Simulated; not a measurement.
The structure below was handed to an optimiser as a first guess. [Si(Me)3(OH)]+ (intended: bonds 9 C–H, 3 C–Si, 1 H–O, 1 O–Si), torsions set: C1-Si2-C3-H9 = 90 deg, C1-Si2-C4-H12 = 60 deg.

```xyz
15

C     -0.2372     1.2537    -1.2866
Si    -0.1839     0.0842     0.2201
C     -0.9842    -1.5921    -0.1693
C      1.6261    -0.1180     0.7888
O     -1.1117     0.6679     1.4388
H      0.3191     0.8524    -2.1268
H      0.1858     2.2273    -1.0532
H     -1.2593     1.4134    -1.6180
H     -0.2505    -2.2910    -0.5573
H     -1.7741    -1.4954    -0.9067
H     -1.4151    -2.0327     0.7239
H      2.0664     0.8315     1.0737
H      1.7051    -0.7819     1.6459
H      2.2380    -0.5366    -0.0051
H     -0.9241     1.5171     1.8317
```
Charge +1, spin multiplicity 2.

**Question.** What does the optimisation end at, by PBE0/def2-TZVP, unrestricted?

**Answer.** After 23 energy evaluations the energy has fallen by 0.71 eV and the intended bonds are there. The end point (C1): minimum. The set torsions now read 49, 55°.

Final geometry:
```xyz
15

C     -0.1530     1.2893    -1.2720
Si    -0.4071     0.1261     0.1287
C     -0.9138    -1.6174    -0.1399
C      1.6606    -0.1913     0.8125
O     -1.0335     0.7106     1.4890
H      0.4600     0.8401    -2.0562
H      0.2979     2.2334    -0.9608
H     -1.1402     1.5074    -1.6989
H     -0.2938    -2.1132    -0.8882
H     -1.9466    -1.5900    -0.5103
H     -0.9038    -2.1878     0.7901
H      1.9623     0.8387     0.9826
H      1.4662    -0.8035     1.6887
H      2.0502    -0.6867    -0.0738
H     -1.1050     1.6441     1.7084
```

At the end point <S²> = 0.75. Bonds are judged by distance (1.2 times the sum of covalent radii, 1.32 for bridging hydrogen, 1.5 where pieces are held stiffly; atoms across a flat four-ring of two O, N, S or halogen bridges, and doubly bridged s-block atoms, are not joined).
